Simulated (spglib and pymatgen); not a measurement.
This cell was written in a non-standard basis with a shifted origin.

```xyz
7
Lattice="2.1139 -1.2205 16.5017 0.0000 -2.4409 8.2508 2.1139 -3.6614 0.0000" Properties=species:S:1:pos:R:3 pbc="T T T"
As     1.3182    -3.3134     4.3900
As     1.3182    -3.3134    17.0809
Ba     3.4321    -4.5339    14.8609
Cu     3.4321    -4.5339    11.2858
Cu     3.4321    -4.5339    18.4360
Cu     1.3182    -3.3134     9.3348
Cu     1.3182    -3.3134    12.1361
```

Task: Determine the space group and list the independent atoms.

Result: Trigonal, point group -3m, Pearson symbol hR7; the primitive cell holds 7 atoms. Sites, in one of the equivalent choices of origin:

Space group R-3m, hexagonal axes (No. 166); a = 4.228 Å, b = 4.228 Å, c = 24.753 Å, α = 90.00°, β = 90.00°, γ = 120.00°

```csv
atom,site,symmetry,x,y,z
Ba,3a,-3m,0.0000,0.0000,0.0000
Cu,6c,3m,0.0000,0.0000,0.4434
Cu,6c,3m,0.0000,0.0000,0.1444
As,6c,3m,0.0000,0.0000,0.2436
```

Structure: Materials Project mp-16052, relaxed with DFT. Analysis: spglib and pymatgen, 0.01 Å.
